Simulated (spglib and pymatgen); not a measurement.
Ca(FeO₂)₂: a form to analyse

Space group Pnma (No. 62); a = 9.2435 Å, b = 3.0257 Å, c = 10.7226 Å, α = β = γ = 90.00°

| atom | site | symmetry | x | y | z |
|---|---|---|---|---|---|
| Ca | 4c | .m. | 0.2566 | 0.2500 | 0.1563 |
| Fe | 4c | .m. | 0.0802 | 0.7500 | 0.3957 |
| Fe | 4c | .m. | 0.4322 | 0.2500 | 0.3898 |
| O | 4c | .m. | 0.0823 | 0.7500 | 0.0733 |
| O | 4c | .m. | 0.0255 | 0.2500 | 0.2832 |
| O | 4c | .m. | 0.1199 | 0.2500 | 0.5245 |
| O | 4c | .m. | 0.2052 | 0.2500 | 0.8358 |

Problem. Compute the powder pattern for Ag Kα radiation (λ = 0.560885 Å).

Solution. Simulated powder pattern, Ag Kα, λ = 0.560885 Å (kinematic, ideal powder, no thermal factors, no anomalous dispersion; the 30 strongest lines at most, above 1 %, up to 2θ = 30°):

```tsv
2θ (°)	I/Imax (%)	hkl
6.93	7.4	(102)
6.96	19	(200)
9.19	11	(202)
11.05	6.4	(011)
12.01	49	(004)
12.05	100	(302)
12.71	73	(112)
12.72	35	(210)
14.38	33	(113)
15.19	11	(402)
15.23	18	(311)
16.45	16	(114)
17.46	9.1	(313)
17.53	44	(214)
17.57	31	(410)
17.83	13	(411)
19.37	17	(206)
20.90	15	(306)
20.98	14	(600)
21.29	19	(116)
21.33	29	(414)
21.36	21	(512)
21.37	26	(020)
22.15	13	(216)
24.24	13	(604)
24.58	11	(024)
24.60	24	(322)
25.30	6.6	(416)
27.48	6.1	(712)
29.00	7.8	(226)
```

Structure: Materials Project mp-20547, relaxed with DFT. (spglib and pymatgen; tolerance 0.01 Å.)
